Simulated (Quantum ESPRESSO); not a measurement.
## A self-consistent single point of a (001) slab of Si (cut from a parent of space group no. 227; 8 atoms in the cell) with Quantum ESPRESSO

Computed with PBE, PseudoDojo standard norm-conserving (PBE) pseudopotentials (plane waves; Quantum ESPRESSO 7.5).

Input:

```fortran
&control
    calculation = 'scf'
    prefix = 'pwscf'
    outdir = './out'
    pseudo_dir = './'
    tprnfor = .true.
    tstress = .true.
/
&system
    ibrav = 0
    nat = 8
    ntyp = 1
    ecutwfc = 40
    occupations = 'smearing'
    smearing = 'cold'
    degauss = 0.0036749
/
&electrons
    conv_thr = 1.0d-10
    mixing_beta = 0.3
    mixing_mode = 'local-TF'
/
ATOMIC_SPECIES
Si    28.0850  Si.upf
ATOMIC_POSITIONS angstrom
Si    2.03948938    0.05623794    7.04962162
Si   -0.00076985   -0.11518192    8.31287704
Si   -0.06500659    1.90550759    9.62666738
Si   -1.99181223    1.93740655   11.11227174
Si    1.89871747    0.05914414   12.39783028
Si    0.02799964    0.02134809   13.85416769
Si    0.03549033    1.84022770   15.20134213
Si   -1.94411199    1.99386775   16.55122212
K_POINTS automatic
10 7 1  0 0 0
CELL_PARAMETERS angstrom
   3.84927700     0.00000000     0.00000000
  -3.84927700     3.84927700     0.00000000
   0.00000000     0.00000000    23.52650000
```

Log, with long lists cut:

```
     G-vector sticks info
     --------------------
     sticks:   dense  smooth     PW     G-vecs:    dense   smooth      PW
     Sum         673     673    213                80483    80483   14361

     bravais-lattice index     =            0
     lattice parameter (alat)  =       7.2741  a.u.
     unit-cell volume          =    2352.4059 (a.u.)^3
     number of atoms/cell      =            8
     number of atomic types    =            1
     number of electrons       =        32.00
     number of Kohn-Sham states=           20
     kinetic-energy cutoff     =      40.0000  Ry
     charge density cutoff     =     160.0000  Ry
     scf convergence threshold =      1.0E-10
     mixing beta               =       0.3000
     number of iterations used =            8  local-TF  mixing
     Exchange-correlation= PBE
                           (   1   4   3   4   0   0   0)

     crystal axes: (cart. coord. in units of alat)
               a(1) = (   1.000000   0.000000   0.000000 )
               a(2) = (  -1.000000   1.000000   0.000000 )
               a(3) = (   0.000000   0.000000   6.111927 )

     reciprocal axes: (cart. coord. in units 2 pi/alat)
               b(1) = (  1.000000  1.000000 -0.000000 )
               b(2) = (  0.000000  1.000000  0.000000 )
               b(3) = (  0.000000 -0.000000  0.163615 )

     ./Si.upf
     Pseudo is Norm-conserving + core correction, Zval =  4.0
     Using radial grid of 1510 points,  6 beta functions with:

     atomic species   valence    mass     pseudopotential
     Si                4.00    28.08500     Si( 1.00)

     No symmetry found

   Cartesian axes

     site n.     atom                  positions (alat units)
         1        Si     tau(   1) = (   0.5298370   0.0146100   1.8314145  )
         2        Si     tau(   2) = (  -0.0002000  -0.0299230   2.1595944  )
         3        Si     tau(   3) = (  -0.0168880   0.4950300   2.5009027  )
         4        Si     tau(   4) = (  -0.5174510   0.5033170   2.8868465  )
         5        Si     tau(   5) = (   0.4932660   0.0153650   3.2208205  )
         6        Si     tau(   6) = (   0.0072740   0.0055460   3.5991610  )
         7        Si     tau(   7) = (   0.0092200   0.4780710   3.9491422  )
         8        Si     tau(   8) = (  -0.5050590   0.5179850   4.2998262  )

     number of k points=   118  Marzari-Vanderbilt smearing, width (Ry)=  0.0037

     Number of k-points >= 100: set verbosity='high' to print them.

     Dense  grid:    80483 G-vectors     FFT dimensions: (  30,  45, 180)

     Initial potential from superposition of free atoms

     starting charge      31.9951, renormalised to      32.0000

     negative rho (up, down):  7.722E-05 0.000E+00

     Self-consistent Calculation

     iteration #  1     ecut=    40.00 Ry     beta= 0.30
     Davidson diagonalization with overlap
     ethr =  1.00E-02,  avg # of iterations =  3.2

     Threshold (ethr) on eigenvalues was too large:
     Diagonalizing with lowered threshold

     Davidson diagonalization with overlap
     ethr =  6.83E-04,  avg # of iterations =  3.4

     total energy              =     -67.41744775 Ry
     estimated scf accuracy    <       0.29157813 Ry

     iteration #  2     ecut=    40.00 Ry     beta= 0.30
     Davidson diagonalization with overlap
     ethr =  9.11E-04,  avg # of iterations =  1.0

     negative rho (up, down):  9.292E-07 0.000E+00

     total energy              =     -67.36270572 Ry
     estimated scf accuracy    <       0.19748112 Ry

     iteration #  3     ecut=    40.00 Ry     beta= 0.30
     Davidson diagonalization with overlap
     ethr =  6.17E-04,  avg # of iterations =  2.0

     total energy              =     -67.38238346 Ry
     estimated scf accuracy    <       0.00981853 Ry

   [... 15 blocks of this kind left out ...]

     iteration # 19     ecut=    40.00 Ry     beta= 0.30
     Davidson diagonalization with overlap
     ethr =  1.93E-12,  avg # of iterations =  4.2

     total energy              =     -67.38316919 Ry
     estimated scf accuracy    <          3.3E-10 Ry

     iteration # 20     ecut=    40.00 Ry     beta= 0.30
     Davidson diagonalization with overlap
     ethr =  1.03E-12,  avg # of iterations =  2.2

     End of self-consistent calculation

     Number of k-points >= 100: set verbosity='high' to print the bands.

     the Fermi energy is    -0.0517 ev

!    total energy              =     -67.38316919 Ry
     estimated scf accuracy    <          4.6E-11 Ry
     smearing contrib. (-TS)   =      -0.00006317 Ry
     internal energy E=F+TS    =     -67.38310602 Ry

     The total energy is F=E-TS. E is the sum of the following terms:
     one-electron contribution =    -490.52450314 Ry
     hartree contribution      =     252.37614671 Ry
     xc contribution           =     -24.25122213 Ry
     ewald contribution        =     195.01647254 Ry

     convergence has been achieved in  20 iterations

     Forces acting on atoms (cartesian axes, Ry/au):

     atom    1 type  1   force =    -0.05715258    0.00989549   -0.03428224
     atom    2 type  1   force =     0.05470367    0.03290792    0.01196437
     atom    3 type  1   force =     0.00111246   -0.03880488    0.04845754
     atom    4 type  1   force =     0.00200916    0.01914703   -0.04803524
     atom    5 type  1   force =     0.01619543   -0.02711835    0.04042176
     atom    6 type  1   force =    -0.01680512   -0.03992613   -0.02881649
     atom    7 type  1   force =    -0.02077913    0.03850947    0.00598461
     atom    8 type  1   force =     0.02071610    0.00538946    0.00430568

     Total force =     0.151846     Total SCF correction =     0.000006

          total   stress  (Ry/bohr**3)                   (kbar)     P=        0.77
   0.00000176  -0.00000448   0.00006415            0.26       -0.66        9.44
  -0.00000448  -0.00002984  -0.00002589           -0.66       -4.39       -3.81
   0.00006415  -0.00002589   0.00004374            9.44       -3.81        6.43

   JOB DONE.
```

The run converged in 20 iterations.

The starting cell comes from a database of computed structures (which also holds hypothetical and non-ambient phases and stackings), without a prior relaxation at this level. The slab is cut from that crystal, and its faces are unrelaxed. Its atoms were displaced at random. Spin polarisation is off, though cut faces can carry moments; the slab shows no gap. Forces in this geometry exceed 1 eV/Å.

Cost on one core of a shared machine: roughly 10 min.
